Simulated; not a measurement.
**Habitual settings against a tight run: MgCrF₆ (P1, 8 atoms in the cell)**

Self-consistent single point.

```xyz
8
Lattice="2.6213 1.5134 4.7955 -2.6213 1.5134 4.7955 0.0000 -3.0268 4.7955" Properties=species:S:1:pos:R:3 pbc="T T T"
Mg    -0.1649    -0.0143     9.5760
Cr    -0.0206    -0.0190     0.1698
F      0.9253    -1.6926     5.9475
F      1.1955     1.6944     5.8275
F     -1.8042     0.1082     5.8389
F     -1.0815    -1.4448     8.7756
F      1.7325    -0.2004     8.7109
F     -0.7820     1.5685     8.5893
```
Moments meant for the start (each program seeds them in its own way; μB, in the order of the atoms Mg Cr F F F F F F): 0.0 3.0 0.0 0.0 0.0 0.0 0.0 0.0.

Computed with PBEsol, default PAW files made with PBE (plane waves).

Base settings: basis.ecutwfc = 420 eV; kpoints.mp_grid.grid = 4 4 4; hamiltonian.xc = pbesol; hamiltonian.pseudopotentials = {kind: paw} (the program's default PAW files); magnetization.spin_polarized = true; scf.occupations.method = gaussian; scf.occupations.width = 0.05 eV.

Tight run (finer mesh or higher cutoff; not a proven limit): basis.ecutwfc: 420 eV → 590 eV; kpoints.mp_grid.grid: 4 4 4 → 6 6 6; scf.convergence.dr2_threshold: default (1e-07 eV) → 1e-09 eV. It gave Fermi level (on the code's own zero) 1.63 eV; pressure -0.96 GPa; largest force (vector length) 3.481 eV/Å; size of the cell's spin moment 2.00 μB.

Quick runs, as changes from the base:
- A: the base itself
- B: basis.ecutwfc: 420 eV → 210 eV; scf.occupations.method: gaussian → fermi_dirac; scf.occupations.width: 0.05 eV → 0.136 eV
- C: hamiltonian.xc: pbesol → lda [LDA (PW92)]
- D: basis.ecutwfc: 420 eV → 295 eV; kpoints.mp_grid.shift: default → 0.5 0.5 0.5
- E: basis.ecutwfc: 420 eV → 335 eV; kpoints.mp_grid.grid: 4 4 4 → 2 2 2

Energies are extrapolated to zero smearing width, which holds to low order in the width alone.

Dashes: time of B, E, under 30 s; energy of C, another energy zero.

† marks runs with another functional, U, potentials or spin treatment: their distance from the tight run is not a convergence error alone.

The count of work is k-points × plane waves × bands × iterations; it is no time. Core times come from one kind of shared machine and are given to one figure; runs under 30 s give none.

Pressures in the table are the program's without its Pulay estimate, at a fixed set of plane waves; the tight run's value above holds the estimate.

The starting cell comes from a database of computed structures (which also holds hypothetical and non-ambient phases and stackings), without a prior relaxation at this level. Its atoms were displaced at random from the sites of space group no. 146. With one magnetic atom in the cell only a parallel order is possible. In the base run, forces exceed 1 eV/Å.

```tsv
run	energy less tight (meV/atom)	pressure less tight (GPa)	largest miss in a force vector (eV/Å)	count of work / tight	core time / tight (rough)
A	4.8	-0.67	0.010	0.16	0.2
B	7162.6	-295.85	1.939	0.040	–
C†	–	-4.91	0.456	0.12	0.1
D	632.1	-44.71	0.413	0.087	0.1
E	167.4	-15.20	0.151	0.025	–
```

Among the runs at the tight run's level, the energy misses run from 4.8 to 7162.6 meV/atom.

Left out of this page: 1 run of the series outside the window shown, repeating another row's setting, or not comparable.

Keys are those of the program.
